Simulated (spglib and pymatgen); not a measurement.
# LaIn$_{2}$Ni$_{9}$: a form to analyse

```xyz
24
Lattice="8.3063 0.0000 0.0000 0.0000 8.3063 0.0000 0.0000 0.0000 4.8611" Properties=species:S:1:pos:R:3 pbc="T T T"
La     4.1531     4.1531     0.0000
La     0.0000     0.0000     0.0000
In     5.1775     1.0243     0.0000
In     3.1288     7.2820     0.0000
In     7.2820     5.1775     0.0000
In     1.0243     3.1288     0.0000
Ni     4.1531     0.0000     2.4305
Ni     0.0000     4.1531     2.4305
Ni     5.8918     4.6961     2.4305
Ni     2.4145     3.6102     2.4305
Ni     3.6102     5.8918     2.4305
Ni     4.6961     2.4145     2.4305
Ni     1.7387     7.7633     2.4305
Ni     6.5676     0.5430     2.4305
Ni     7.7633     6.5676     2.4305
Ni     0.5430     1.7387     2.4305
Ni     6.8420     2.6888     3.6484
Ni     1.4643     5.6175     1.2126
Ni     5.6175     6.8420     3.6484
Ni     2.6888     1.4643     1.2126
Ni     1.4643     5.6175     3.6484
Ni     6.8420     2.6888     1.2126
Ni     2.6888     1.4643     3.6484
Ni     5.6175     6.8420     1.2126
```

Find the space group, the conventional cell and the occupied Wyckoff positions.

Tetragonal, point group 4/mmm, Pearson symbol tP24; the primitive cell holds 24 atoms. Sites, in one of the equivalent choices of origin:

Space group P4/mbm (No. 127); a = b = 8.306 Å, c = 4.861 Å, α = β = γ = 90.00°

| atom | site | symmetry | x | y | z |
|---|---|---|---|---|---|
| La | 2a | 4/m.. | 0.0000 | 0.0000 | 0.0000 |
| In | 4g | m.2m | 0.1233 | 0.3767 | 0.0000 |
| Ni | 2c | m.mm | 0.0000 | 0.5000 | 0.5000 |
| Ni | 8j | m.. | 0.0654 | 0.2093 | 0.5000 |
| Ni | 8k | ..m | 0.3237 | 0.1763 | 0.2495 |

The structure is the DFT-relaxed one (GGA, GGA+U or r2SCAN) of Materials Project entry mp-1191038. (spglib and pymatgen; tolerance 0.01 Å.)
